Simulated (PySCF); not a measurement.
AlCl₂, SMILES [Cl][Al+][Cl], charge +1. Heavy atoms are numbered as in [Al+:1]([Cl:2])[Cl:3].

Geometry optimised at TPSSh-D3(BJ)/def2-TZVP. The multiplicity is an assumed one; other spin states were not compared. The isomer is the one that the SMILES or the coordinates give; other isomers of the formula were not compared.

The numbers are results of r2SCAN/def2-TZVPD in PySCF, not measurements.

Mulliken values depend strongly on the basis, most of all with diffuse functions as here. ESP charges are fitted to the potential on shells at 1.4 to 2.0 van der Waals radii. Atomic charges (e), one atom of each kind:

| atom | IAO | meta-Löwdin | ESP fit | Mulliken |
|---|---|---|---|---|
| Al1 | 1.29 | 1.18 | 0.83 | 1.02 |
| Cl2 | -0.14 | -0.09 | 0.08 | -0.01 |
